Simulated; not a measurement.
The lowest singlet and triplet of C8H8 (SMILES C=c1ccc(=C)cc1); geometries from B3LYP-D3(BJ)/def2-TZVP, each state relaxed from the structure named, with no frequency check.
Singlet (charge 0, multiplicity 1):
```
atom    x (Å)    y (Å)    z (Å)
----  -------  -------  -------
C     -2.7493  -0.1070   0.4519
C     -1.4203  -0.0553   0.2334
C     -0.5042  -1.0132   0.8342
C      0.8195  -0.9617   0.6166
C      1.4203   0.0553  -0.2334
C      2.7493   0.1070  -0.4519
C      0.5042   1.0132  -0.8342
C     -0.8195   0.9617  -0.6166
H     -3.1864  -0.8671   1.0857
H     -3.4222   0.6100   0.0005
H     -0.9256  -1.7812   1.4718
H      1.4794  -1.6876   1.0765
H      3.1864   0.8671  -1.0857
H      3.4222  -0.6100  -0.0005
H      0.9256   1.7812  -1.4718
H     -1.4794   1.6876  -1.0765
```
Triplet (charge 0, multiplicity 3):
```xyz
16

C     -2.81590    -0.10970     0.46293
C     -1.40333    -0.05467     0.23070
C     -0.52865    -0.98831     0.81868
C      0.83588    -0.93515     0.59436
C      1.40333     0.05467    -0.23070
C      2.81590     0.10970    -0.46293
C      0.52865     0.98831    -0.81868
C     -0.83588     0.93515    -0.59436
H     -3.24366    -0.87238     1.09738
H     -3.48051     0.61042     0.00806
H     -0.93716    -1.76111     1.45819
H      1.48469    -1.66676     1.06004
H      3.24366     0.87238    -1.09738
H      3.48051    -0.61042    -0.00806
H      0.93716     1.76111    -1.45819
H     -1.48469     1.66676    -1.06004
```

A positive gap puts the triplet lower; no zero-point energy. R- takes a restricted singlet. U- takes an unrestricted singlet (broken symmetry where lower, unprojected). The triplet is unrestricted in single-reference levels. Active spaces average the two states.

Correlated levels freeze the cores.

The values were computed with an electronic-structure code (Gaussian basis) for Hartree–Fock, density functionals and correlated methods. Values without a source in brackets are computed.

```csv
level,"gap E(singlet) − E(triplet), adiabatic (kcal/mol)"
R-SVWN5/def2-TZVPP,-38.94
R-B3LYP/def2-TZVPP,-32.60
U-B3LYP/def2-TZVPP,-32.60
U-wB97X-V/def2-TZVPP,-32.53
U-B2PLYP/def2-TZVPP (spin-contaminated),-30.99
R-MP2/cc-pVDZ,-50.73
R-CCSD/cc-pVDZ,-34.63
"SC-NEVPT2 on SA-CASSCF(8,8)/cc-pVDZ",-35.35
"FIC-MRCISD+Q on SA-CASSCF(8,8)/cc-pVDZ",…
```

Q: Fill in the missing entries.

A: 
- FIC-MRCISD+Q on SA-CASSCF(8,8)/cc-pVDZ, gap E(singlet) − E(triplet), adiabatic (kcal/mol): -36.08

Doubts at one or more of the structures used: a restricted determinant that unrestricted orbitals would lower (R-MP2/cc-pVDZ, R-CCSD/cc-pVDZ); a spin-contaminated determinant (R-MP2/cc-pVDZ, R-CCSD/cc-pVDZ).

The program is a quantum-chemistry and plane-wave code.
